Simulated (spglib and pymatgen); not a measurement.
# RuSeS: one structure

Input:

```
CELL_PARAMETERS angstrom
      5.83632     0.00000     0.00000
      0.00000     5.83632     0.00000
      0.00000     0.00000     5.83632
ATOMIC_POSITIONS crystal
  Ru 0.50826 0.49174 0.99174
  Ru 0.99174 0.50826 0.49174
  Ru 0.00826 0.00826 0.00826
  Ru 0.49174 0.99174 0.50826
  Se 0.88123 0.11877 0.61877
  Se 0.61877 0.88123 0.11877
  Se 0.38123 0.38123 0.38123
  Se 0.11877 0.61877 0.88123
  S  0.11635 0.88365 0.38365
  S  0.38365 0.11635 0.88365
  S  0.61635 0.61635 0.61635
  S  0.88365 0.38365 0.11635
```

Question: What is the symmetry of this crystal? Give space group, standard cell and sites.

Answer: Cubic, point group 23, Pearson symbol cP12; the primitive cell holds 12 atoms. Sites, in one of the equivalent choices of origin:

Space group P2₁3 (No. 198); a = 5.836 Å, b = 5.836 Å, c = 5.836 Å, α = 90.00°, β = 90.00°, γ = 90.00°

| atom | site | symmetry | x | y | z |
|---|---|---|---|---|---|
| Ru | 4a | .3. | 0.0083 | 0.0083 | 0.0083 |
| Se | 4a | .3. | 0.3812 | 0.3812 | 0.3812 |
| S | 4a | .3. | 0.6164 | 0.6164 | 0.6164 |

Structure: Materials Project mp-1219501, relaxed with DFT. By spglib and pymatgen, symprec 0.01 Å.
